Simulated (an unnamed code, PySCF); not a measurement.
Gas-phase reaction (SMILES): CCC[C@H](C)O + H+ → CCC[C@H](C)[OH2+]; protonation at O, whose ΔH is minus the proton affinity.

Structures are relaxed separately at B3LYP-D3(BJ)/def2-TZVP in the unnamed code, one conformer each, not searched for the lowest. Cores are frozen in the correlated levels unless marked. No spin-orbit coupling. Non-relativistic. Basis-set limits of correlation are two-point, X^-3; Hartree-Fock from the larger set. The bracket is a focal-point correction in the basis named. Thermal terms are rigid-rotor harmonic-oscillator values from B3LYP-D3(BJ) frequencies (unnamed code or PySCF) at 298.15 K and 1 atm. 1 Eh = 627.5095 kcal/mol. The proton has no electrons: its energy is zero and its thermal terms are those of translation.

| species | E, RI-MP2/CBS(cc-pVTZ,cc-pVQZ)+[CCSD(T)-MP2]/cc-pVTZ (unnamed code) (Eh) | E, wB97M-V/def2-TZVPD (unnamed code) (Eh) | H - E (Eh) |
|---|---|---|---|
| CCC[C@H](C)O | -272.66632 | -272.94466 | 0.17355 |
| H+ | 0.00000 | 0.00000 | 0.00236 |
| CCC[C@H](C)[OH2+] | -272.98201 | -273.25769 | 0.18582 |

### Question
Work out ΔE and ΔH at 298.15 K at the first level, then ΔH at the second.

### Answer

1. ΔE = [(-272.98201)] - [(-272.66632) + (0.00000)] = -0.31569 Eh = -198.1 kcal/mol at RI-MP2/CBS(cc-pVTZ,cc-pVQZ)+[CCSD(T)-MP2]/cc-pVTZ.
2. The terms H - E add up to 0.00991 Eh, so ΔH = (-0.31569 + (0.00991))×627.5095 = -191.9 kcal/mol.
3. At wB97M-V/def2-TZVPD the same steps give ΔE = -196.4 and ΔH = -190.2 kcal/mol, a shift of +1.7 from the first level.
4. These values are not checked against measurement here, since the tables used lack a sound gas-phase enthalpy of formation for at least one species, or one in the same ion convention.
